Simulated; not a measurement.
## Unnamed-code run on Ni (Fm-3m, 1 atom in the cell): self-consistent single point

Method: PBE, PAW files (plane waves; the unnamed code).

The input file:

Input for the unnamed code:
```yaml
crystal:
  lattice:
    - [0.000000, 1.754720, 1.754720]
    - [1.754720, 0.000000, 1.754720]
    - [1.754720, 1.754720, 0.000000]
  atoms:
    - { symbol: Ni, position: [0.000000, 0.000000, 0.000000], spin: 1.0 }
basis:
  ecutwfc: 30.9 Ry
kpoints:
  mp_grid: { grid: [16, 16, 16] }
hamiltonian:
  xc: pbe
  pseudopotentials: { paw: { folder: ./paw }, kind: paw }
magnetization:
  spin_polarized: true
scf:
  occupations: { method: gaussian, width: 0.0073 Ry }
output:
  forces: true
  eigenvalues: true
  stress: true
```

Log, with long lists cut:

```
WARN dft: RAYON_NUM_THREADS=1 ignored (pool sized by the plan → 1); use --threads N
Pseudopotentials: kind: paw
Pseudopotential: Ni, paw, valence charge 18
Crystal: 1 atoms, lattice volume = 10.806 Å³
Basis set: ecut = 420.4159175005146 eV, 181 PW (Γ), exchange–correlation on 36×36×36 points (8 copies of the dense FFT grid, shifted against one another)
Bands: 14, of which v1, the nominal top of the filled ones, is band 9 counted from 1 (8 counted from 0)
Symmetry: 48 space group operations
Space group: Fm-3m (ITA 225), of the structure as read, at distance tolerance 2.2e-5 Å
Magnetic group: BNS 225.116 (UNI 1618), of the structure as read, at distance tolerance 2.2e-5 Å
k-points: 145 of 4096
Initial density: superposition of atomic densities (chi_scale 0.1, normalization cell)
Starting moments: Σ|m| = 1 μB on 1 of 1 site
Initial wavefunctions: pseudopotential atomic-orbital guess
Eigensolver: davidson
Functional: x = pbe(κ = 0.804, μ = 0.2195149727645171), c = pbe(β = 0.06672455060314922)
SCF iter   1: F=—  HF=-5839.102292 eV  |F-HF|=—  |Δ(HF+E_count)|=         —  Δρ=6.17e-2 (↑4.74e-2 ↓6.17e-2)  dr2=7.15e-1  dr2_m=1.08e-2  M=0.859 μB ∫|m|=0.916 μB  β_m=0.30  ethr=3.10e-3  ⟨swp⟩=3.4  Hψ=17934  notcnv=0
Mixer restart at iter 1: flushing history
all-band conjugate gradients solve this SCF's bands
preconditioner: auto → none
SCF iter   2: F=—  HF=-5838.960099 eV  |F-HF|=—  |Δ(HF+E_count)|=   1.42e-1  Δρ=3.43e-2 (↑2.50e-2 ↓3.43e-2)  dr2=1.62e-1  dr2_m=9.13e-3  M=0.792 μB ∫|m|=0.853 μB  β_m=0.25  ethr=3.10e-3  ⟨swp⟩=2.6  Hψ=8459  notcnv=0  defer=151
SCF iter   3: F=—  HF=-5839.152471 eV  |F-HF|=—  |Δ(HF+E_count)|=   1.92e-1  Δρ=1.45e-2 (↑8.02e-3 ↓1.45e-2)  dr2=1.08e-2  dr2_m=6.21e-3  M=0.793 μB ∫|m|=0.858 μB  β_m=0.60  ethr=8.97e-4  ⟨swp⟩=2.6  Hψ=7000  notcnv=0  defer=151
SCF iter   4: F=—  HF=-5839.651278 eV  |F-HF|=—  |Δ(HF+E_count)|=   4.99e-1  Δρ=3.80e-2 (↑8.87e-3 ↓3.80e-2)  dr2=6.97e-2  dr2_m=4.83e-2  M=0.643 μB ∫|m|=0.731 μB  β_m=0.60  ethr=5.99e-5  ⟨swp⟩=2.1  Hψ=8416  notcnv=0  defer=147
SCF iter   5: F=—  HF=-5839.676093 eV  |F-HF|=—  |Δ(HF+E_count)|=   2.48e-2  Δρ=3.09e-2 (↑6.38e-3 ↓3.09e-2)  dr2=5.09e-2  dr2_m=2.94e-2  M=0.630 μB ∫|m|=0.718 μB  β_m=0.26  ethr=5.99e-5  ⟨swp⟩=1.0  Hψ=5465  notcnv=0  defer=142
SCF iter   6: F=—  HF=-5839.643203 eV  |F-HF|=—  |Δ(HF+E_count)|=   3.29e-2  Δρ=7.32e-3 (↑6.28e-3 ↓7.32e-3)  dr2=2.79e-4  dr2_m=4.30e-3  M=0.649 μB ∫|m|=0.733 μB  β_m=0.32  ethr=5.99e-5  ⟨swp⟩=2.3  Hψ=6467  notcnv=0  defer=126
SCF iter   7: F=—  HF=-5839.724144 eV  |F-HF|=—  |Δ(HF+E_count)|=   8.09e-2  Δρ=3.52e-3 (↑3.02e-3 ↓3.52e-3)  dr2=6.22e-5  dr2_m=1.05e-3  M=0.607 μB ∫|m|=0.700 μB  β_m=0.87  ethr=1.55e-6  ⟨swp⟩=2.4  Hψ=8964  notcnv=0  defer=165
SCF iter   8: F=—  HF=-5839.727798 eV  |F-HF|=—  |Δ(HF+E_count)|=   3.65e-3  Δρ=2.09e-3 (↑8.09e-4 ↓2.09e-3)  dr2=5.36e-4  dr2_m=4.32e-5  M=0.601 μB ∫|m|=0.692 μB  β_m=0.94  ethr=3.45e-7  ⟨swp⟩=2.1  Hψ=6779  notcnv=0  defer=167
SCF iter   9: F=-5839.728014 eV  HF=-5839.728016 eV  |F-HF|=2.41e-6  |Δ(HF+E_count)|=   2.18e-4  Δρ=2.26e-4 (↑2.26e-4 ↓1.31e-4)  dr2=5.41e-6  dr2_m=9.86e-7  M=0.600 μB ∫|m|=0.691 μB  β_m=0.97  ethr=3.45e-7  ⟨swp⟩=2.0  Hψ=6735  notcnv=0  defer=168
SCF iter  10: F=-5839.728013 eV  HF=-5839.728016 eV  |F-HF|=2.69e-6  |Δ(HF+E_count)|=   8.62e-8  Δρ=1.79e-4 (↑1.46e-4 ↓1.79e-4)  dr2=5.92e-6  dr2_m=1.38e-7  M=0.600 μB ∫|m|=0.691 μB  β_m=0.98  ethr=3.00e-8  ⟨swp⟩=1.0  Hψ=4076  notcnv=0  defer=168
SCF iter  11: F=-5839.728016 eV  HF=-5839.728016 eV  |F-HF|=4.79e-8  |Δ(HF+E_count)|=   2.05e-7  Δρ=2.15e-5 (↑1.74e-5 ↓2.15e-5)  dr2=9.31e-8  dr2_m=1.28e-9  M=0.600 μB ∫|m|=0.691 μB  β_m=0.99  ethr=3.00e-8  ⟨swp⟩=2.2  Hψ=5235  notcnv=0  defer=168
SCF iter  12: F=-5839.728016 eV  HF=-5839.728016 eV  |F-HF|=1.43e-8  |Δ(HF+E_count)|=   3.90e-9  Δρ=1.33e-5 (↑4.39e-6 ↓1.33e-5)  dr2=1.99e-8  dr2_m=2.28e-9  M=0.600 μB ∫|m|=0.691 μB  ethr=5.17e-10  ⟨swp⟩=4.5  Hψ=15421  notcnv=0
SCF 1 converged in 12 iterations: F = -5839.728016 eV  dr2 = 1.99e-8
SCF converged after 12 iterations
Magnetization: 0.6004 μB (9.3002 up, 8.6998 down)
Absolute magnetization: 0.6918 μB (∫|ρ↑−ρ↓|, with the PAW one-centre terms)
Spin contamination: 0.0066 ħ² per cell (⟨S²⟩ above its minimum at these occupations)
Per-site moments (μB) at R_I (Å): [(0.6388548073265632, 1.0236388891440185)]
Free energy (F): -5839.728016 eV
Harris-Foulkes:  -5839.728016 eV  (|F-HF|=1.43e-8)
Internal energy: -5839.719883 eV  (E = F + TS)
E sigma→0 (E₀):  -5839.723950 eV
Entropy (-TS):   -0.008133 eV (-8.133 meV/atom)
Fermi energy:    18.117205 eV
--- Per-component energies (eV) ---
  E_band       = -285.849309
  E_kinetic    = 339.399649
  E_local      = -2725.666581  (includes V_loc(G=0)·N_el)
  E_nonlocal   = -117.624219
  E_hartree    = 1480.868396
  E_xc         = -112.934047
  E_vxc        = -145.718168  (∫ρ·V_xc dr)
  E_paw        = -1656.183014  (= ΣΔE_a)
  E_vpaw       = -597.966847  (= ΣTr[D̂ρ^β])
  E_aug_tail   = 0.001007  (compensation charges beyond the density's cutoff)
  E_ewald      = -3047.581075
  E_smearing   = -0.008133  (= −TS)
  E_closure    = 0.000000  (closes the sum)
  Σ components = -5839.728016   (vs F -5839.728016, Δ=0.00e0)
--- Forces (eV/Å), atoms counted from 1 ---
  atom   1  Ni    -0.00000000     0.00000000    -0.00000000
  max |Σ_I F_I| component: 1.15e-31 eV/Å
--- Stress (GPa, compression-positive) ---
        1.399621      -0.000000      -0.000000
       -0.000000       1.399621      -0.000000
        0.000000      -0.000000       1.399621
  P = ⅓ Tr σ = 1.3996 GPa (13.996 kbar)
  The stress holds the Pulay correction. Without it, at fixed plane waves, as pw.x and ABINIT print it: P = 1.2847 GPa
--- Band table (eV; the first three rows and the last of 290) ---
  k-point 0 ↑: bands = ["-85.5533", "-45.8102", "-45.8102", "-45.8102", "8.9379", "15.6462", "15.6462", "15.6462", "16.8518", "16.8518", "41.6636", "45.6378", "45.6378", "45.6378"]
  k-point 1 ↑: bands = ["-85.5520", "-45.8188", "-45.8114", "-45.8114", "9.0918", "15.6060", "15.6811", "15.6811", "16.8371", "16.8371", "41.1528", "43.8115", "45.2375", "45.2375"]
  k-point 2 ↑: bands = ["-85.5482", "-45.8433", "-45.8150", "-45.8150", "9.5447", "15.5001", "15.7691", "15.7691", "16.8087", "16.8087", "38.8068", "42.7256", "44.5372", "44.5372"]
  k-point 144 ↓: bands = ["-84.6987", "-45.1752", "-45.1752", "-45.1104", "14.6404", "15.5746", "15.5746", "17.3192", "18.5014", "25.9750", "25.9750", "28.2118", "29.3096", "48.3138"]
```

The run converged in 12 iterations.

The starting cell has typed, rounded lattice constants, without a prior relaxation at this level. Its lattice was rescaled by up to half a per cent. With one magnetic atom in the cell only a parallel order is possible. The unnamed code's pressure includes its estimate of the finite-basis (Pulay) stress.
